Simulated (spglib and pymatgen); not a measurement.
Be5Pd in F-43m

Space group F-43m (No. 216); a = 5.976 Å, b = 5.976 Å, c = 5.976 Å, α = 90.00°, β = 90.00°, γ = 90.00°

```json
[
 {"atom": "Be", "site": "4c", "symmetry": "-43m", "x": "0.2500", "y": "0.2500", "z": "0.2500"},
 {"atom": "Be", "site": "16e", "symmetry": ".3m", "x": "0.6246", "y": "0.6246", "z": "0.6246"},
 {"atom": "Pd", "site": "4a", "symmetry": "-43m", "x": "0.0000", "y": "0.0000", "z": "0.0000"}
]
```

The cell is strained by +3 % along [010]; perpendicular directions and fractional coordinates are kept.

**Question.** What space group results, and how do the sites split?

**Answer.** Tetragonal, point group -42m (order 8, from 24), Pearson symbol tI12. Geometry alone; nothing is said of energy. Sites in one of the equivalent settings:

Space group I-4m2 (No. 119); a = b = 4.2255 Å, c = 6.1551 Å, α = β = γ = 90.00°

| atom | site | symmetry | x | y | z |
|---|---|---|---|---|---|
| Be | 2c | -4m2 | 0.0000 | 0.5000 | 0.2500 |
| Be | 8i | .m. | 0.2492 | 0.0000 | 0.3754 |
| Pd | 2a | -4m2 | 0.0000 | 0.0000 | 0.0000 |

The structure is the DFT-relaxed one (GGA, GGA+U or r2SCAN) of Materials Project entry mp-650. (spglib and pymatgen; tolerance 0.01 Å.)
